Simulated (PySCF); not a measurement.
Gas-phase reaction: 3 SiF3NH2 + H3SiNH2 = Si(NH2)4 + 3 F2 + 3 SiHF

Energies from PySCF, thermal terms from the rigid-rotor harmonic-oscillator model, ideal gas at 1 bar. † marks an energy on the PBE0/def2-TZVP geometry and frequencies; other levels use their own. CCSD(T) freezes the core. 6-31G* has spherical d functions here. All species are closed-shell singlets. B3LYP is the form with VWN-RPA correlation. SiF3NH2, H3SiNH2, Si(NH2)4, SiHF: computed as isolated molecules; such fragments, hydroxides, amides, oligomers or adducts are transient or little studied in the gas. CCSD(T) isn't extrapolated to the basis-set limit.

| level | ΔH°(298 K), kJ |
|---|---|
| B3LYP/6-31G* | 2971 |
| CCSD(T)/def2-SVP† | … |
| PBE/def2-SVP | … |
| PBE0/def2-SVP† | 2989 |
| LDA/def2-TZVP† | 3133 |
| ωB97M-V/def2-TZVP† | … |
| ωB97X-V/def2-TZVP† | 3117 |

Problem. Complete the blanks.

Solution. 
- CCSD(T)/def2-SVP†, ΔH°(298 K), kJ: 2951
- PBE/def2-SVP, ΔH°(298 K), kJ: 2855
- ωB97M-V/def2-TZVP†, ΔH°(298 K), kJ: 3095
